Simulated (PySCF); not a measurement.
Gas-phase reaction: 3 AlOF → Al2O + 2 O + AlF3

Computed with PySCF (xtb for GFN2) and rigid-rotor harmonic-oscillator thermochemistry at 1 bar. Table values come from the NASA 1993 polynomials. After a fit of one offset per element over all species, the range-separated, M06-2X, PBE0/def2-QZVP and CCSD(T)/def2-TZVPP enthalpies, where run, lie to one side of the table for AlOF (+153 kJ/mol), Al2O (-34 kJ/mol): a fault of the table's entry, another state or a shared error of the levels is possible; this was not checked at source. † marks an energy on the PBE0/def2-TZVP geometry and frequencies; other levels use their own. Open shells (unrestricted): O (multiplicity 3); the rest are closed-shell singlets. GFN2 has no spin-polarisation term. Spin-orbit splitting is ignored; it lowers the true energy and changes the entropy of O. For this reaction the table lies outside the span of B3LYP, CCSD(T), M06-2X, MP2, PBE0, r2SCAN, ωB97M-V, ωB97X-V in their largest bases here; which side is off was not settled. The table's entry may be an old estimate for AlOF, Al2O, AlF3 (not checked at source).

```json
[
 {"level": "table", "ΔH°(298 K), kJ": "888.6"},
 {"level": "BLYP/def2-TZVP†", "ΔH°(298 K), kJ": "509.2"},
 {"level": "GFN2-xTB", "ΔH°(298 K), kJ": "(withheld)"},
 {"level": "HF/def2-TZVP†", "ΔH°(298 K), kJ": "-180.4"},
 {"level": "M06-2X/def2-TZVP†", "ΔH°(298 K), kJ": "359.3"},
 {"level": "PBE/def2-SVP", "ΔH°(298 K), kJ": "(withheld)"},
 {"level": "LDA/def2-TZVP†", "ΔH°(298 K), kJ": "(withheld)"},
 {"level": "ωB97M-V/def2-TZVP†", "ΔH°(298 K), kJ": "(withheld)"}
]
```

Question: Fill in the missing entries.

Answer: 
- GFN2-xTB, ΔH°(298 K), kJ: 1562.6
- PBE/def2-SVP, ΔH°(298 K), kJ: 490.7
- LDA/def2-TZVP†, ΔH°(298 K), kJ: 661.4
- ωB97M-V/def2-TZVP†, ΔH°(298 K), kJ: 388.6
